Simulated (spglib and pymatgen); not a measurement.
**Na$_{2}$Tl in C222₁**

Space group C222₁ (No. 20); a = 8.864 Å, b = 13.875 Å, c = 11.548 Å, α = β = γ = 90.00°

```json
[
 {"atom": "Na", "site": "4b", "symmetry": ".2.", "x": "0.0000", "y": "0.0702", "z": "0.7500"},
 {"atom": "Na", "site": "4a", "symmetry": "2..", "x": "0.4078", "y": "0.0000", "z": "0.0000"},
 {"atom": "Na", "site": "8c", "symmetry": "1", "x": "0.1977", "y": "0.2955", "z": "0.3285"},
 {"atom": "Na", "site": "8c", "symmetry": "1", "x": "0.2204", "y": "0.3772", "z": "0.0405"},
 {"atom": "Na", "site": "8c", "symmetry": "1", "x": "0.0890", "y": "0.1333", "z": "0.0819"},
 {"atom": "Tl", "site": "8c", "symmetry": "1", "x": "0.4509", "y": "0.2159", "z": "0.1163"},
 {"atom": "Tl", "site": "8c", "symmetry": "1", "x": "0.3216", "y": "0.0477", "z": "0.2764"}
]
```

**Question.** How many optical modes are there at Γ, of which symmetry, and which show in IR and Raman spectra?

**Answer.** Point group 222, 24 atoms in the primitive cell, 72 modes. Γ = 17A + 19B1 + 18B2 + 18B3. Acoustic: B1 + B2 + B3. IR active: 18B1 + 17B2 + 17B3. Raman active: 17A + 18B1 + 17B2 + 17B3. Silent: none. (Labels as in phonopy's character tables, standard setting.)

**Question.** Can this crystal be polar, piezoelectric or chiral, and how many independent tensor components has it?

**Answer.** 
```
Quantity                                                                                Value
------------------------  -------------------------------------------------------------------
Point group                                                                               222
Centre of inversion                                                                        no
Chiral (Sohncke) group                                                                    yes
Spontaneous polarisation                                                            forbidden
Dielectric tensor                                       3 independent; non-zero ε11, ε22, ε33
Piezoelectric tensor                                    3 independent; non-zero d14, d25, d36
Elastic tensor            9 independent; non-zero C11, C12, C13, C22, C23, C33, C44, C55, C66
```

(Cartesian frame: a along x, b in the xy plane; Voigt indices.)

Coordinates from mp-30795 of the Materials Project (computed, not measured). By spglib and pymatgen, symprec 0.01 Å.
